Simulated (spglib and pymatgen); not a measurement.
Simulated powder pattern, Fe Kα, λ = 1.93735 Å (kinematic, ideal powder, no thermal factors, no anomalous dispersion; the 14 strongest lines at most, above 1 %, up to 2θ = 90°):

| 2θ (°) | I/Imax (%) |
|---|---|
| 27.71 | 34 |
| 39.59 | 27 |
| 49.01 | 100 |
| 57.23 | 47 |
| 64.75 | 13 |
| 71.83 | 9.5 |
| 85.27 | 32 |

Problem. Which structure gives this pattern?
A) LiMg, R-3m, hexagonal axes (No. 166), a = b = 3.0915 Å, c = 15.2432 Å, α = β = 90.00°, γ = 120.00°
B) Sr3Li2, P4₂/mnm (No. 136), a = b = 9.8013 Å, c = 8.7811 Å, α = β = γ = 90.00°
C) Li3Ag, I4/mmm (No. 139), a = b = 4.2183 Å, c = 7.3372 Å, α = β = γ = 90.00°
D) LiAg3, Pm-3m (No. 221), a = b = c = 4.0451 Å, α = β = γ = 90.00°

Solution. D, LiAg3, Pm-3m (No. 221), a = b = c = 4.0451 Å, α = β = γ = 90.00°

Other candidates: Sr3Li2, DFT-relaxed, Materials Project mp-7507; LiMg, DFT-relaxed, Materials Project mp-1094578; Li3Ag, DFT-relaxed, Materials Project mp-976408.

Structure: Materials Project mp-1185300, relaxed with DFT. By spglib and pymatgen, symprec 0.01 Å.
